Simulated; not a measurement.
**Squeezing and shearing random alloy of the zinc-blende GaAs-GaSb line, x = 0.375 (64 atoms)**

How stiff is random alloy of the zinc-blende GaAs-GaSb line, x = 0.375 (64 atoms)?

Program: an electronic-structure code. Level of theory: Kohn-Sham DFT, PBE, PAW (set soft_2), plane waves. Results are calculated unless marked as measured.

## (1) The structure

The cell holds 64 atoms: 32 Ga, 20 As and 12 Sb. Cell: a = 11.845 Å, b = 11.845 Å, c = 11.845 Å, α = 90.0°, β = 90.0°, γ = 90.0°. It derives from GaAs (zinc-blende GaAs-GaSb) and GaSb, repeated 2×2×2. Zinc-blende GaAs-GaSb: 64 atoms, 12 of 32 As sites given to Sb at random, cell and internal coordinates interpolated linearly between the end members (Vegard's rule); not relaxed, displaced by a Gaussian of 0.02 Å. Lattice constants are starting values near those of PBE.

What the set-up can't give: Only the Γ point is sampled. No spin–orbit coupling is included, so levels derived from the heavy atoms are approximate.

## (2) Single point at the start

A single point comes first, to see the forces before anything moves.

input.yaml

```yaml
crystal:
  lattice:
    - [11.845, 0.0, 0.0]
    - [0.0, 11.845, 0.0]
    - [0.0, 0.0, 11.845]
  atoms:
    - { symbol: Ga, position: [0.00274, 0.99897, 0.99911] }
    - { symbol: As, position: [0.12319, 0.12646, 0.12111] }
    - { symbol: Ga, position: [0.00295, 0.24871, 0.25054] }
    - { symbol: Sb, position: [0.12458, 0.37747, 0.37152] }
    - { symbol: Ga, position: [0.24946, 0.99935, 0.25191] }
    - { symbol: Sb, position: [0.37314, 0.12471, 0.37352] }
    - { symbol: Ga, position: [0.25007, 0.25098, 0.99814] }
    - { symbol: As, position: [0.37693, 0.37652, 0.12585] }
    - { symbol: Ga, position: [0.00152, 0.99885, 0.49979] }
    - { symbol: As, position: [0.12342, 0.12455, 0.6259] }
    - { symbol: Ga, position: [0.99883, 0.24933, 0.74884] }
    - { symbol: As, position: [0.12357, 0.37387, 0.87498] }
    - { symbol: Ga, position: [0.24811, 0.0004, 0.7528] }
    - { symbol: Sb, position: [0.37625, 0.12468, 0.8735] }
    - { symbol: Ga, position: [0.24874, 0.25286, 0.50009] }
    - { symbol: As, position: [0.37392, 0.37532, 0.62855] }
    - { symbol: Ga, position: [0.0002, 0.50104, 0.00051] }
    - { symbol: Sb, position: [0.12441, 0.62307, 0.12441] }
    - { symbol: Ga, position: [0.99965, 0.75099, 0.25142] }
    - { symbol: As, position: [0.12657, 0.87548, 0.37649] }
    - { symbol: Ga, position: [0.24873, 0.50212, 0.25087] }
    - { symbol: Sb, position: [0.3745, 0.62582, 0.37487] }
    - { symbol: Ga, position: [0.25191, 0.75257, 0.00369] }
    - { symbol: Sb, position: [0.37264, 0.87256, 0.12415] }
    - { symbol: Ga, position: [0.00027, 0.50148, 0.50053] }
    - { symbol: As, position: [0.12159, 0.62448, 0.6264] }
    - { symbol: Ga, position: [0.00039, 0.75129, 0.74962] }
    - { symbol: As, position: [0.12466, 0.87532, 0.87569] }
    - { symbol: Ga, position: [0.25033, 0.5002, 0.74887] }
    - { symbol: Sb, position: [0.37564, 0.62521, 0.87691] }
    - { symbol: Ga, position: [0.25202, 0.75031, 0.49937] }
    - { symbol: As, position: [0.37392, 0.87572, 0.62513] }
    - { symbol: Ga, position: [0.49942, 7.0e-05, 0.99895] }
    - { symbol: As, position: [0.62618, 0.12425, 0.12707] }
    - { symbol: Ga, position: [0.50068, 0.251, 0.24815] }
    - { symbol: As, position: [0.62529, 0.37625, 0.37339] }
    - { symbol: Ga, position: [0.74955, 6.0e-05, 0.24768] }
    - { symbol: Sb, position: [0.87553, 0.12643, 0.37355] }
    - { symbol: Ga, position: [0.75059, 0.24778, 0.99993] }
    - { symbol: As, position: [0.87227, 0.37689, 0.12569] }
    - { symbol: Ga, position: [0.49996, 0.99869, 0.50215] }
    - { symbol: Sb, position: [0.62832, 0.12186, 0.62709] }
    - { symbol: Ga, position: [0.50275, 0.25057, 0.74798] }
    - { symbol: As, position: [0.62646, 0.37469, 0.87398] }
    - { symbol: Ga, position: [0.74792, 0.00093, 0.75134] }
    - { symbol: Sb, position: [0.87395, 0.12588, 0.87307] }
    - { symbol: Ga, position: [0.75135, 0.25008, 0.49968] }
    - { symbol: Sb, position: [0.87483, 0.37647, 0.62627] }
    - { symbol: Ga, position: [0.50089, 0.50023, 0.00013] }
    - { symbol: As, position: [0.62604, 0.62539, 0.12615] }
    - { symbol: Ga, position: [0.49948, 0.74589, 0.25175] }
    - { symbol: As, position: [0.62869, 0.87575, 0.37483] }
    - { symbol: Ga, position: [0.74977, 0.4998, 0.25003] }
    - { symbol: As, position: [0.87311, 0.62413, 0.37332] }
    - { symbol: Ga, position: [0.75042, 0.7495, 0.00084] }
    - { symbol: As, position: [0.87471, 0.87667, 0.12536] }
    - { symbol: Ga, position: [0.5037, 0.4968, 0.49891] }
    - { symbol: As, position: [0.62652, 0.62927, 0.62458] }
    - { symbol: Ga, position: [0.50007, 0.74962, 0.75225] }
    - { symbol: Sb, position: [0.62451, 0.87615, 0.87446] }
    - { symbol: Ga, position: [0.74785, 0.50053, 0.75085] }
    - { symbol: As, position: [0.87718, 0.62481, 0.87396] }
    - { symbol: Ga, position: [0.75095, 0.75041, 0.50047] }
    - { symbol: As, position: [0.87488, 0.87696, 0.62562] }
kpoints:
  mp_grid: { grid: [1, 1, 1] }
hamiltonian:
  xc: pbe
scf:
  occupations: { method: gaussian, width: 0.05 }
output:
  forces: true
```

Launch:

```
> dft run input.yaml --threads 4 --pin off --max-ram 8192MiB --backend cpu --events-out ev --progress --plain --runs-dir out
```

Numbers of over 12 decimals in the logs are rounded to 6 here.

Output:

```text
[...]
Pseudopotentials: kind: paw
Pseudopotential: Ga, paw, valence charge 13, recommended cutoff 420 eV (normal), Ga.paw
Pseudopotential: As, paw, valence charge 15, recommended cutoff 420 eV (normal), As.paw
Pseudopotential: Sb, paw, valence charge 15, recommended cutoff 420 eV (normal), Sb.paw
[...]
Crystal: 64 atoms, lattice volume = 1661.901 Å³
Basis set: ecut = 420 eV, 32423 PW (Γ), exchange–correlation on 160×160×160 points (8 copies of the dense FFT grid, shifted against one another)
Bands: 512, of which v1, the nominal top of the filled ones, is band 448 counted from 1 (447 counted from 0)
Symmetry: 1 space group operations
Space group: P1 (ITA 1), of the structure as read, at distance tolerance 1.2e-4 Å
k-points: 1
[...]
Initial density: superposition of atomic densities (neutral atoms: chi_scale 0, normalization atom), corrected by the library's trained network
Initial wavefunctions: pseudopotential atomic-orbital guess
[...]
SCF iter   1: F=—  HF=-296000.987969 eV  |F-HF|=—  |Δ(HF+E_count)|=         —  Δρ=1.30e-3  dr2=4.46e-2  ethr=1.77e-3  ⟨swp⟩=6.0  Hψ=1831  notcnv=0
preconditioner: auto → LDOS  [metal: Δε(μ)=0.030 eV  Ē_g=13.415 eV  σ=0.050 eV  W_gap=0.31  n_scr=436 (ndim 8)  ℏωp=21.9 eV  f_vac=0.103  D(μ)=57.43/eV (n_scr^D=460)  β→1.0]
[...]
SCF iter  11: F=—  HF=-296000.937876 eV  |F-HF|=—  |Δ(HF+E_count)|=   1.59e-7  Δρ=2.69e-6  dr2=4.93e-7  ethr=1.50e-10  ⟨swp⟩=2.0  Hψ=742  notcnv=0  defer=39
SCF iter  12: F=-296000.937876 eV  HF=-296000.937876 eV  |F-HF|=7.38e-8  |Δ(HF+E_count)|=   4.73e-8  Δρ=1.48e-6  dr2=8.34e-8  ethr=1.12e-11  ⟨swp⟩=3.0  Hψ=1708  notcnv=0
SCF 1 converged in 12 iterations: F = -296000.937876 eV  dr2 = 8.34e-8
[...]
SCF converged after 12 iterations
Free energy (F): -296000.937876 eV
Harris-Foulkes:  -296000.937876 eV  (|F-HF|=7.38e-8)
Internal energy: -296000.860425 eV  (E = F + TS)
E sigma→0 (E₀):  -296000.899151 eV
Entropy (-TS):   -0.077451 eV (-1.210 meV/atom)
Fermi energy:    7.459240 eV
--- Per-component energies (eV) ---
[...]
Σ components = -296000.937876   (vs F -296000.937876, Δ=0.00e0)
--- Forces (eV/Å), atoms counted from 1 ---
  atom   1  Ga     0.27204973    -0.47165134     0.55787510
  atom   2  As     0.21979159    -0.10182735     0.26895466
  atom   3  Ga    -0.23319703     0.07790377    -1.55016390
  atom   4  Sb    -0.01805428    -0.04889442     0.42141026
[...]
atom  64  As     0.01036105    -0.09284938    -0.01117668
  max |Σ_I F_I| component: 1.16e-4 eV/Å
```

Run time: 31 s. Hardware: 4 threads of Arm Neoverse V1, shared host; peak memory 2.5 GiB.

Reading the cycles: dr2 is the Hartree energy of the density residual (eV), the measure of convergence; HF is the Harris–Foulkes estimate of the energy, which meets the free energy F at convergence.

The r.m.s. force at the start is 0.51 eV/Å.

## (3) Cell and atoms relaxed

Cell and atoms are freed together, to release stress as well as forces.

input.yaml

```yaml
crystal:
  lattice:
    - [11.845, 0.0, 0.0]
    - [0.0, 11.845, 0.0]
    - [0.0, 0.0, 11.845]
  atoms:
    [... the 64 atom lines of step 2 ...]
kpoints:
  mp_grid: { grid: [1, 1, 1] }
hamiltonian:
  xc: pbe
scf:
  occupations: { method: gaussian, width: 0.05 }
output:
  forces: true
relax:
  f_tol: 0.05
  max_steps: 150
  cell: {}
```

Output:

```text
[...]
Crystal: 64 atoms, lattice volume = 1661.901 Å³
Basis set: ecut = 420 eV, 32423 PW (Γ), exchange–correlation on 160×160×160 points (8 copies of the dense FFT grid, shifted against one another)
Bands: 538, of which v1, the nominal top of the filled ones, is band 448 counted from 1 (447 counted from 0)
Symmetry: 1 space group operations
[...]
k-points: 1
[...]
SCF iter   1: F=—  HF=-296000.986845 eV  |F-HF|=—  |Δ(HF+E_count)|=         —  Δρ=1.30e-3  dr2=4.45e-2  ethr=1.77e-3  ⟨swp⟩=6.0  Hψ=1968  notcnv=0
[...]
SCF iter  12: F=-296000.937876 eV  HF=-296000.937876 eV  |F-HF|=7.42e-8  |Δ(HF+E_count)|=   4.89e-8  Δρ=1.48e-6  dr2=8.41e-8  ethr=1.12e-11  ⟨swp⟩=3.0  Hψ=1732  notcnv=0
SCF 1 converged in 12 iterations: F = -296000.937876 eV  dr2 = 8.41e-8
[...]
relax step   1: F+E_penalty+E_count = -296000.93787602 eV  Δ(F+E_penalty+E_count) = +0.000e0 eV  max|allowed force component| = 1.550e0 eV/Å  Δτ_max = 0.0000 Å  P = +1.914 GPa  Ω = 1661.901 Å³  (12 SCF iters, dr2 threshold 1.00e-7 eV, accepted)
[... from here on, the SCF cycles and remarks between the steps are left out ...]
relax step   2: F+E_penalty+E_count = -296003.71932034 eV  Δ(F+E_penalty+E_count) = -2.781e0 eV  max|allowed force component| = 2.303e-1 eV/Å  Δτ_max = 0.1949 Å  P = -0.675 GPa  Ω = 1721.513 Å³  energy of the carried Pulay correction = -1.283e-2 eV  (10 SCF iters, dr2 threshold 6.40e-6 eV, accepted)
relax step   3: F+E_penalty+E_count = -296003.88690959 eV  Δ(F+E_penalty+E_count) = -1.676e-1 eV  max|allowed force component| = 1.880e-1 eV/Å  Δτ_max = 0.0702 Å  P = +0.114 GPa  Ω = 1694.901 Å³  energy of the carried Pulay correction = -7.159e-3 eV  (7 SCF iters, dr2 threshold 3.31e-6 eV, accepted)
relax step   4: F+E_penalty+E_count = -296003.88667012 eV  Δ(F+E_penalty+E_count) = +2.395e-4 eV  max|allowed force component| = 1.086e-1 eV/Å  Δτ_max = 0.0597 Å  P = +0.008 GPa  Ω = 1698.599 Å³  energy of the carried Pulay correction = -7.953e-3 eV  (7 SCF iters, dr2 threshold 2.21e-6 eV, accepted)
relax step   5: F+E_penalty+E_count = -296003.44076725 eV  Δ(F+E_penalty+E_count) = +4.459e-1 eV  max|allowed force component| = 5.263e-1 eV/Å  Δτ_max = 0.1851 Å  P = -0.039 GPa  Ω = 1700.712 Å³  energy of the carried Pulay correction = -8.405e-3 eV  (8 SCF iters, dr2 threshold 7.37e-7 eV, rejected (line search))
relax step   6: F+E_penalty+E_count = -296003.94986281 eV  Δ(F+E_penalty+E_count) = -6.319e-2 eV  max|allowed force component| = 7.677e-2 eV/Å  Δτ_max = 0.0358 Å  P = -0.001 GPa  Ω = 1698.649 Å³  energy of the carried Pulay correction = -7.964e-3 eV  (12 SCF iters, accepted)
relax step   7: F+E_penalty+E_count = -296003.96854167 eV  Δ(F+E_penalty+E_count) = -1.868e-2 eV  max|allowed force component| = 1.552e-2 eV/Å  Δτ_max = 0.0121 Å  P = +0.001 GPa  Ω = 1698.620 Å³  energy of the carried Pulay correction = -7.957e-3 eV  (6 SCF iters, dr2 threshold 3.68e-7 eV, accepted)
relax step   8: F+E_penalty+E_count = -296003.97647586 eV  Δ(F+E_penalty+E_count) = -7.934e-3 eV  max|allowed force component| = 1.552e-2 eV/Å  Δτ_max = 0.0000 Å  P = +0.000 GPa  Ω = 1698.620 Å³  stress off target by 2.50e-2 GPa  SCF on the basis re-selected at this cell (its energy is not comparable with the rows above)  (8 SCF iters)
basis re-selected at this cell: Δ(F+E_penalty+E_count) = -7.934e-3 eV, ΔP = -0.001 GPa vs the last step (what re-selecting the basis moved, of the pressure what is left beyond the Pulay correction that the steps carried, after the strain that the cell walked since its last selection, [...]
SCF converged after 8 iterations
Free energy (F): -296003.976476 eV
[...]
Internal energy: -296003.975745 eV  (E = F + TS)
E sigma→0 (E₀):  -296003.976110 eV
Entropy (-TS):   -0.000731 eV (-0.011 meV/atom)
Fermi energy:    7.244100 eV
[...]
--- Forces (eV/Å), atoms counted from 1 ---
  atom   1  Ga    -0.00121640    -0.00314196    -0.00382167
  atom   2  As    -0.00330128     0.00297391     0.00584009
  atom   3  Ga     0.00057841    -0.00388831    -0.01342877
  atom   4  Sb     0.00026519     0.00452716     0.01113270
  atom   5  Ga     0.00282665    -0.00638927    -0.00955652
  atom   6  Sb    -0.00023298     0.00587313     0.00514802
  atom   7  Ga     0.00207342    -0.00256370    -0.00393287
  atom   8  As    -0.00169487     0.00111325     0.00524943
  atom   9  Ga     0.00355443    -0.00777055    -0.00153995
  atom  10  As     0.00078144     0.00197665     0.00821447
  atom  11  Ga    -0.00117556    -0.00101274    -0.01552487
  atom  12  As    -0.00401463     0.00296179     0.01112364
  atom  13  Ga    -0.00178824    -0.00393957    -0.00564023
  atom  14  Sb     0.00501885     0.00451350     0.00391699
[...]
atom  63  Ga     0.00086759    -0.00472761    -0.00269371
  atom  64  As    -0.00159825     0.00051579     0.00443229
  max |Σ_I F_I| component: 2.44e-7 eV/Å
--- Stress (GPa, compression-positive) ---
       -0.018968      -0.005526      -0.008159
       -0.005526      -0.003737       0.003413
       -0.008159       0.003413       0.022754
  P = ⅓ Tr σ = 0.0000 GPa (0.000 kbar)
--- Relaxed structure (7 steps of the walk, 6 accepted, 1 SCFs on fresh bases) ---
  F+E_penalty+E_count = -296003.97647586 eV   max|allowed force component| = 1.552e-2 eV/Å   (the final SCF, on the basis selected at the relaxed cell)
  cell:  # Å, volume = 1698.6198 Å³
    - [11.928630, -0.059951, 0.055215]
    - [-0.059951, 11.924836, 0.053124]
    - [0.055215, 0.053124, 11.942141]
  atoms:
    - { symbol: Ga, position: [0.00511023, 0.993125, 1.005802] }
    - { symbol: As, position: [0.121294, 0.124364, 0.123912] }
    - { symbol: Ga, position: [-0.00129234, 0.252263, 0.235388] }
    - { symbol: Sb, position: [0.123754, 0.375089, 0.376030] }
[...]
- { symbol: As, position: [0.878292, 0.868288, 0.623878] }
```

It took 3.8 min on 4 threads; peak memory 2.6 GiB.

The relaxation converged after 7 steps, with a largest force component of 0.016 eV/Å.

(Part 1 of 3 ends here.)

[Logs are printed without paths, hosts, clocks, repeated set-up lines and the standing remarks that a program may print on its own settings, such as how far it seeks lower states.]

[Hosts, paths, dates, database ids (printed as entryN), source tags and the programs' standing remarks are cut or masked in the printed files.]
